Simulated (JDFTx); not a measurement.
An input for a modified build of JDFTx (BeRh(111), linear PCM (GLSSA13), water, 1 M KF; bohr, hartree) and the course of its log:

```
lattice \
  7.3971204718 3.6985602359 0.0000000000 \
  0.0000000000 6.4060942349 0.0000000000 \
  0.0000000000 0.0000000000 45.3534269910
coords-type Lattice
ion Be 0.3333333333 0.3333333333 -0.1563950666 0
ion Be 0.6666666666 0.6666666666 -0.0998776270 0
ion Be -0.0000000000 -0.0000000000 -0.0332925420 0
ion Be 0.3333333333 0.3333333333 0.0332925420 0
ion Be 0.6666666666 0.6666666666 0.0998776270 0
ion Be -0.0000000000 -0.0000000000 0.1563950666 0
ion Rh -0.0000000000 -0.0000000000 -0.1376741216 0
ion Rh 0.3333333333 0.3333333333 -0.0665850850 0
ion Rh 0.6666666666 0.6666666666 0.0000000000 0
ion Rh -0.0000000000 -0.0000000000 0.0665850850 0
ion Rh 0.3333333333 0.3333333333 0.1376741216 0
ion-species pseudo/be_pbe_v1.4.upf
ion-species pseudo/rh_pbe_v1.4.upf
elec-cutoff 20 100
elec-ex-corr gga-PBE
coulomb-interaction Slab 001
coulomb-truncation-embed 0 0 0
kpoint-folding 6 6 1
elec-smearing Fermi 0.01
elec-n-bands 67
target-mu -0.190729
electronic-scf nIterations 100 energyDiffThreshold 1e-07
fluid LinearPCM
pcm-variant GLSSA13
fluid-solvent H2O
fluid-cation K+ 1
fluid-anion F- 1
fluid-minimize nIterations 400 knormThreshold 1e-12
wavefunction read f0.wfns
elec-initial-eigenvals f0.eigenvals
elec-initial-fillings read f0.fillings
fluid-initial-state f0.fluidState
dump-name f0_u3.$VAR
dump End State Ecomponents EigStats BandEigs Forces ElecDensity IonicPositions Fillings Kpoints Dtot FluidDebug BoundCharge FluidDensity
```

```
[one cycle in 5 is shown, and the last three; fluid-solver lines are left out]
	FillingsUpdate:  mu: -0.190729000  nElectrons: 94.310591
SCF: Cycle:  0   G: -467.078766416613689   dG: +6.750e+00   |Residual|: 3.072e-01   |deigs|: 1.751e-05
	FillingsUpdate:  mu: -0.190729000  nElectrons: 98.996806
SCF: Cycle:  5   G: -473.815745185659125   dG: +1.198e-02   |Residual|: 3.324e-02   |deigs|: 2.042e-03
	FillingsUpdate:  mu: -0.190729000  nElectrons: 98.361426
SCF: Cycle: 10   G: -473.767465360810320   dG: +3.824e-03   |Residual|: 3.155e-02   |deigs|: 5.365e-04
	FillingsUpdate:  mu: -0.190729000  nElectrons: 98.475592
SCF: Cycle: 15   G: -473.810033396434903   dG: -7.536e-03   |Residual|: 1.636e-02   |deigs|: 3.557e-04
	FillingsUpdate:  mu: -0.190729000  nElectrons: 98.479559
SCF: Cycle: 20   G: -473.824843839951257   dG: -5.716e-03   |Residual|: 1.064e-02   |deigs|: 3.972e-04
	FillingsUpdate:  mu: -0.190729000  nElectrons: 98.501274
SCF: Cycle: 25   G: -473.824759149821659   dG: -1.497e-03   |Residual|: 1.060e-02   |deigs|: 3.746e-04
	FillingsUpdate:  mu: -0.190729000  nElectrons: 98.371624
SCF: Cycle: 30   G: -473.814756464042546   dG: -1.070e-02   |Residual|: 1.630e-02   |deigs|: 8.693e-04
	FillingsUpdate:  mu: -0.190729000  nElectrons: 97.074878
SCF: Cycle: 35   G: -473.263258468419167   dG: -4.367e-01   |Residual|: 9.211e-02   |deigs|: 2.847e-03
	FillingsUpdate:  mu: -0.190729000  nElectrons: 93.232694
SCF: Cycle: 40   G: -463.796085212641742   dG: +7.934e-01   |Residual|: 3.712e-01   |deigs|: 7.786e-04
	FillingsUpdate:  mu: -0.190729000  nElectrons: 97.679627
SCF: Cycle: 45   G: -473.610396696807186   dG: -1.117e-02   |Residual|: 5.630e-02   |deigs|: 1.767e-04
	FillingsUpdate:  mu: -0.190729000  nElectrons: 97.799191
SCF: Cycle: 50   G: -473.663390592056317   dG: +6.300e-02   |Residual|: 4.912e-02   |deigs|: 1.362e-03
	FillingsUpdate:  mu: -0.190729000  nElectrons: 97.532669
SCF: Cycle: 55   G: -473.548227413871984   dG: -6.194e-02   |Residual|: 6.440e-02   |deigs|: 7.482e-04
	FillingsUpdate:  mu: -0.190729000  nElectrons: 89.338612
SCF: Cycle: 60   G: -450.927858267500881   dG: +1.376e+01   |Residual|: 6.101e-01   |deigs|: 1.054e-02
	FillingsUpdate:  mu: -0.190729000  nElectrons: 98.076194
SCF: Cycle: 65   G: -473.737274748671950   dG: +2.786e-03   |Residual|: 3.713e-02   |deigs|: 1.217e-03
	FillingsUpdate:  mu: -0.190729000  nElectrons: 92.758455
SCF: Cycle: 70   G: -464.878063785423194   dG: +8.033e+00   |Residual|: 3.783e-01   |deigs|: 1.696e-02
	FillingsUpdate:  mu: -0.190729000  nElectrons: 95.798125
SCF: Cycle: 75   G: -471.853390282831413   dG: -1.281e+00   |Residual|: 1.738e-01   |deigs|: 3.643e-03
	FillingsUpdate:  mu: -0.190729000  nElectrons: 96.972165
SCF: Cycle: 80   G: -472.882093504964587   dG: +6.843e-01   |Residual|: 1.155e-01   |deigs|: 5.015e-03
	FillingsUpdate:  mu: -0.190729000  nElectrons: 83.939489
SCF: Cycle: 85   G: -409.733416143413535   dG: +3.142e+00   |Residual|: 9.866e-01   |deigs|: 5.402e-03
	FillingsUpdate:  mu: -0.190729000  nElectrons: 79.928835
SCF: Cycle: 90   G: -371.586315901762248   dG: +2.315e+01   |Residual|: 1.258e+00   |deigs|: 8.238e-03
	FillingsUpdate:  mu: -0.190729000  nElectrons: 99.026522
SCF: Cycle: 95   G: -473.779153818561213   dG: +5.016e-02   |Residual|: 2.896e-02   |deigs|: 3.029e-03
	FillingsUpdate:  mu: -0.190729000  nElectrons: 98.212668
SCF: Cycle: 97   G: -473.815102806797029   dG: -2.431e-02   |Residual|: 2.040e-02   |deigs|: 1.042e-03
	FillingsUpdate:  mu: -0.190729000  nElectrons: 98.565656
SCF: Cycle: 98   G: -473.833916221732011   dG: -1.881e-02   |Residual|: 7.167e-03   |deigs|: 2.905e-03
	FillingsUpdate:  mu: -0.190729000  nElectrons: 96.774722
SCF: Cycle: 99   G: -473.026915577625971   dG: +8.070e-01   |Residual|: 1.103e-01   |deigs|: 1.215e-02
SCF: None of the convergence criteria satisfied after 100 iterations.
IonicMinimize: Iter:   0  G: -473.026915577625971  |grad|_K:  0.000e+00
IonicMinimize: Converged (|grad|_K<1.000000e-04).
```

This run gave no converged result. The electronic loop ended without meeting its threshold, so the last energy, electron count and forces aren't results.
